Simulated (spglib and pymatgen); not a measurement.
Total pair distribution g(r) of the ideal crystal, all pairs weighted alike, broadened by a Gaussian of σ = 0.08 Å:

```tsv
r (Å)	g(r)
2.5	0.00
2.6	0.08
2.7	1.07
2.8	2.90
2.9	2.39
3.0	3.07
3.1	2.77
3.2	2.28
3.3	2.67
3.4	1.43
3.5	0.61
3.6	0.22
3.7	0.03
3.8	0.26
3.9	1.24
4.0	1.56
4.1	0.55
4.2	0.08
4.3	0.20
4.4	0.33
4.5	0.31
4.6	0.31
4.7	0.97
4.8	2.75
4.9	2.25
5.0	0.77
5.1	0.22
5.2	0.48
5.3	0.72
5.4	0.94
5.5	1.28
5.6	1.52
5.7	1.21
5.8	0.61
5.9	0.77
6.0	0.67
```

Question: Which structure gives this pair distribution?
A. Er2GeRh3, R-3m, hexagonal axes (No. 166), a = b = 5.5434 Å, c = 11.7013 Å, α = β = 90.00°, γ = 120.00°
B. ErBRh3, Pm-3m (No. 221), a = b = c = 4.1589 Å, α = β = γ = 90.00°
C. ErBiRh, P-62m (No. 189), a = b = 7.5777 Å, c = 3.9445 Å, α = β = 90.00°, γ = 120.00°

Answer: C, ErBiRh, P-62m (No. 189), a = b = 7.5777 Å, c = 3.9445 Å, α = β = 90.00°, γ = 120.00°

Other candidates: ErBRh3, DFT-relaxed, Materials Project mp-3769; Er2GeRh3, DFT-relaxed, Materials Project mp-1076961.

Coordinates from mp-1205914 of the Materials Project (computed, not measured). By spglib and pymatgen, symprec 0.01 Å.
